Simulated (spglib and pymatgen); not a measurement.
LaPr(MnSi)$_{4}$ in P4/mmm

Space group P4/mmm (No. 123); a = b = 3.9966 Å, c = 10.5884 Å, α = β = γ = 90.00°

```csv
atom,site,symmetry,x,y,z
La,1a,4/mmm,0.0000,0.0000,0.0000
Pr,1d,4/mmm,0.5000,0.5000,0.5000
Mn,4i,2mm.,0.0000,0.5000,0.2506
Si,2h,4mm,0.5000,0.5000,0.1286
Si,2g,4mm,0.0000,0.0000,0.3736
```

### Question
Decompose the zone-centre vibrations into irreducible representations and say which are IR or Raman active.

### Answer
Point group 4/mmm, 10 atoms in the primitive cell, 30 modes. Γ = 3A1g + B1g + 4Eg + 5A2u + B2u + 6Eu. Acoustic: A2u + Eu. IR active: 4A2u + 5Eu. Raman active: 3A1g + B1g + 4Eg. Silent: B2u. (Labels as in phonopy's character tables, standard setting.)

Coordinates from mp-1222827 of the Materials Project (computed, not measured). (spglib and pymatgen; tolerance 0.01 Å.)
